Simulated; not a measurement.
Breaking a bond: SMILES CCl (CH3Cl). The C1–H5 bond (C1 also carries Cl, H, H; H5 carries nothing else) is stretched with both fragments frozen at the PBE0/def2-TZVP optimised geometry. Each curve is given relative to its own lowest point near equilibrium.

```json
[
 {"R / Å": "0.89", "A": "22.6", "B": "22.1", "C": "22.4"},
 {"R / Å": "0.91", "A": "17.4", "B": "17.0", "C": "17.3"},
 {"R / Å": "0.99", "A": "4.3", "B": "4.2", "C": "4.3"},
 {"R / Å": "1.01", "A": "2.6", "B": "2.5", "C": "2.5"},
 {"R / Å": "1.05", "A": "0.5", "B": "0.5", "C": "0.5"},
 {"R / Å": "1.09", "A": "0.0", "B": "0.0", "C": "0.0"},
 {"R / Å": "1.12", "A": "0.4", "B": "0.5", "C": "0.5"},
 {"R / Å": "1.15", "A": "1.4", "B": "1.5", "C": "1.5"},
 {"R / Å": "1.20", "A": "4.1", "B": "4.3", "C": "4.3"},
 {"R / Å": "1.24", "A": "7.0", "B": "7.2", "C": "7.2"},
 {"R / Å": "1.35", "A": "17.1", "B": "17.5", "C": "17.4"},
 {"R / Å": "1.48", "A": "30.8", "B": "31.8", "C": "31.5"},
 {"R / Å": "1.61", "A": "44.7", "B": "46.5", "C": "45.7"},
 {"R / Å": "1.78", "A": "61.3", "B": "64.9", "C": "63.1"},
 {"R / Å": "1.99", "A": "78.2", "B": "85.2", "C": "81.4"},
 {"R / Å": "2.21", "A": "91.2", "B": "103.3", "C": "96.3"},
 {"R / Å": "2.40", "A": "98.9", "B": "116.4", "C": "—"},
 {"R / Å": "2.67", "A": "105.6", "B": "131.7", "C": "—"},
 {"R / Å": "2.95", "A": "109.1", "B": "144.2", "C": "—"},
 {"R / Å": "3.24", "A": "110.8", "B": "154.2", "C": "—"},
 {"R / Å": "3.88", "A": "111.9", "B": "169.3", "C": "—"}
]
```

Energies in kcal/mol.

Match the curves with the methods FIC MRCISD+Q on CASSCF(2,2)/cc-pVTZ, frozen core; CCSD on RHF/cc-pVTZ, frozen core; restricted CAM-B3LYP/cc-pVTZ.

A is MRCISD+Q; B is RKS-CAM-B3LYP; C is RCCSD.

A dash means that the run gave no value there, or that the column was ended at a point which the program doubted or which failed a test of continuity chosen for this set; such a test can also cut sound points.

The restricted form behind RKS-CAM-B3LYP keeps the bonding electrons paired and can't separate into open-shell fragments. The T1 diagnostic of CCSD on the restricted reference of RCCSD exceeds 0.045 at 2.95 to 3.88 Å.
